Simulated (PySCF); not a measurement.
Highest harmonic wavenumber (cm⁻¹) of eight boron compounds: PBE-D3(BJ) beside B3LYP-D3(BJ), computed with PySCF for isolated molecules in the bases named; differences from unrounded values. The eight are the first of their class met in an unordered collection, after screening for sound electronic states; none was chosen by its value. Each level has its own optimised geometry.

```tsv
molecule	basis	B3LYP-D3(BJ)	PBE-D3(BJ)	difference
C3H5BO, SMILES B1(CC=C1)O	def2-SVP	3841	3728	-113
C₂H₆BNO, SMILES NB1OCC1	def2-SVP	3712	3645	-67
C4H10BN, SMILES C[C@@H]1B(CC1)N	def2-SVP	3675	3600	-75
C2H2BFO2, SMILES B1(F)C(=O)CO1	def2-SVP	3133	[?]	[?]
dimethylboranyl formate (C3H7BO2), SMILES O(B(C)C)C=O	def2-SVP	3132	[?]	[?]
C2H3BF2O, SMILES C=C(F)B(O)F	def2-SVP	3827	[?]	[?]
C₂H₅BFNO, SMILES NB1OC[C@@H]1F	def2-SVP	3708	3640	-68
B(F)(Me)2(NH3) (C2H9BFN), SMILES CB(C)F.N (of its parts, which are bonded in the computed structure), neutral, multiplicity 1	def2-SVP	3579	3504	-75
```

Q: Fill in the missing entries. (Estimate from the structure and the level; the computed values follow.)

A: 
- C2H2BFO2, SMILES B1(F)C(=O)CO1, PBE-D3(BJ): 3062
- C2H2BFO2, SMILES B1(F)C(=O)CO1, difference: -71
- C2H3BF2O, SMILES C=C(F)B(O)F, PBE-D3(BJ): 3707
- C2H3BF2O, SMILES C=C(F)B(O)F, difference: -120
- dimethylboranyl formate (C3H7BO2), SMILES O(B(C)C)C=O, PBE-D3(BJ): 3087
- dimethylboranyl formate (C3H7BO2), SMILES O(B(C)C)C=O, difference: -46

PBE-D3(BJ) lies below B3LYP-D3(BJ) in 8 and above it in 0 of the eight; the mean signed difference is -79 and the largest -120 cm⁻¹.
